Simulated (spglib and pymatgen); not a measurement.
Simulated powder pattern, Cu Kα, λ = 1.54184 Å (kinematic, ideal powder, no thermal factors, no anomalous dispersion; the 14 strongest lines at most, above 1 %, up to 2θ = 90°):

| 2θ (°) | I/Imax (%) |
|---|---|
| 12.11 | 27 |
| 24.29 | 49 |
| 24.35 | 15 |
| 24.41 | 100 |
| 24.51 | 20 |
| 32.13 | 10 |
| 32.41 | 26 |
| 32.43 | 14 |
| 32.56 | 21 |
| 36.74 | 37 |
| 37.29 | 21 |
| 42.58 | 11 |
| 43.01 | 25 |
| 45.00 | 18 |

### Question
Pick the candidate that matches the pattern.
A. BaSrI4, I4₁/a, origin choice 1 (No. 88), a = b = 8.2280 Å, c = 16.4108 Å, α = β = γ = 90.00°
B. Ba2SrI6, P-62m (No. 189), a = b = 9.2281 Å, c = 5.0373 Å, α = β = 90.00°, γ = 120.00°
C. BaSrI4, R-3m, hexagonal axes (No. 166), a = b = 5.8700 Å, c = 28.0915 Å, α = β = 90.00°, γ = 120.00°
D. BaCaI4, P2/m (No. 10), a = 7.3106 Å, b = 4.8224 Å, c = 8.5167 Å, α = γ = 90.00°, β = 90.53°

### Answer
D, BaCaI4, P2/m (No. 10), a = 7.3106 Å, b = 4.8224 Å, c = 8.5167 Å, α = γ = 90.00°, β = 90.53°

Other candidates: BaSrI4, DFT-relaxed, Materials Project mp-754852; BaSrI4, DFT-relaxed, Materials Project mp-1178505; Ba2SrI6, DFT-relaxed, Materials Project mp-760418.

Structure: Materials Project mp-753575, relaxed with DFT. Worked out with spglib and pymatgen to 0.01 Å.
